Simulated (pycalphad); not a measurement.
**Phase fractions of Al-15.75Cu-2.805Li-5.8Mg (wt.%)**

All values are pycalphad results on the COST 507 light-alloy database (1999) (1 atm), not direct measurements. The data set is of 1999 and partly superseded. Not assessed as a whole: an extrapolation from subsystems, which can miss ternary compounds. Phase fractions are per mole of atoms. Kinetics are ignored, which matters at the lower temperatures.

```json
[
 {"T (°C)": "577", "liquid": "1.000", "fcc": "-", "ALCULI_T2": "-", "SPHASE": "-", "ALCULI_T1": "-", "TAU": "-"},
 {"T (°C)": "527", "liquid": "0.768", "fcc": "0.232", "ALCULI_T2": "-", "SPHASE": "-", "ALCULI_T1": "-", "TAU": "-"},
 {"T (°C)": "477", "liquid": "-", "fcc": "0.669", "ALCULI_T2": "0.155", "SPHASE": "0.104", "ALCULI_T1": "0.073", "TAU": "-"},
 {"T (°C)": "427", "liquid": "-", "fcc": "0.605", "ALCULI_T2": "0.247", "SPHASE": "0.148", "ALCULI_T1": "-", "TAU": "-"},
 {"T (°C)": "377", "liquid": "-", "fcc": "0.588", "ALCULI_T2": "0.265", "SPHASE": "0.147", "ALCULI_T1": "-", "TAU": "-"},
 {"T (°C)": "327", "liquid": "-", "fcc": "0.560", "ALCULI_T2": "0.285", "SPHASE": "0.132", "ALCULI_T1": "-", "TAU": "0.022"},
 {"T (°C)": "277", "liquid": "-", "fcc": "0.527", "ALCULI_T2": "0.305", "SPHASE": "0.111", "ALCULI_T1": "-", "TAU": "0.057"},
 {"T (°C)": "227", "liquid": "-", "fcc": "0.504", "ALCULI_T2": "0.319", "SPHASE": "0.094", "ALCULI_T1": "-", "TAU": "0.083"},
 {"T (°C)": "177", "liquid": "-", "fcc": "0.490", "ALCULI_T2": "0.329", "SPHASE": "0.081", "ALCULI_T1": "-", "TAU": "0.101"},
 {"T (°C)": "127", "liquid": "-", "fcc": "0.481", "ALCULI_T2": "0.335", "SPHASE": "0.071", "ALCULI_T1": "-", "TAU": "0.113"},
 {"T (°C)": "77", "liquid": "-", "fcc": "0.476", "ALCULI_T2": "0.339", "SPHASE": "0.064", "ALCULI_T1": "-", "TAU": "0.121"}
]
```

Database names, with the compositions (at.%) that they take in these runs: ALCULI_T2: Al 57 Li 32 Cu 11; SPHASE: Al 50 Cu 25 Mg 25; ALCULI_T1: Al 50 Cu 25 Li 25; TAU: Al 49-51 Mg 39 Cu 9-11.
